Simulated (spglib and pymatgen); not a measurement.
```cif
data_Al8Hf8Mn8
_chemical_formula_sum 'Hf8 Mn8 Al8'
_space_group_name_H-M_alt 'Amm2'
_space_group_IT_number 38
_space_group_name_Hall 'A 2 -2'
_cell_length_a 8.40369
_cell_length_b 5.25408
_cell_length_c 9.05671
_cell_angle_alpha 90.000
_cell_angle_beta 90.000
_cell_angle_gamma 90.000
loop_
_atom_site_label
_atom_site_type_symbol
_atom_site_symmetry_multiplicity
_atom_site_Wyckoff_symbol
_atom_site_fract_x
_atom_site_fract_y
_atom_site_fract_z
_atom_site_occupancy
Hf1 Hf 4 c 0.19513 0.00000 0.66767 1
Hf2 Hf 4 c 0.31798 0.00000 0.33116 1
Mn1 Mn 2 a 0.00000 0.00000 0.16953 1
Mn2 Mn 4 e 0.50000 0.25922 0.08566 1
Mn3 Mn 2 b 0.50000 0.50000 0.33083 1
Al1 Al 4 c 0.25583 0.00000 0.00198 1
Al2 Al 4 d 0.00000 0.24280 0.41339 1
```

Problem. How many optical modes are there at Γ, of which symmetry, and which show in IR and Raman spectra?

Solution. Point group mm2, 12 atoms in the primitive cell, 36 modes. Γ = 12A1 + 5A2 + 10B1 + 9B2. Acoustic: A1 + B1 + B2. IR active: 11A1 + 9B1 + 8B2. Raman active: 11A1 + 5A2 + 9B1 + 8B2. Silent: none. (Labels as in phonopy's character tables, standard setting.)

The structure is the DFT-relaxed one (GGA, GGA+U or r2SCAN) of Materials Project entry mp-1224495. Worked out with spglib and pymatgen to 0.01 Å.
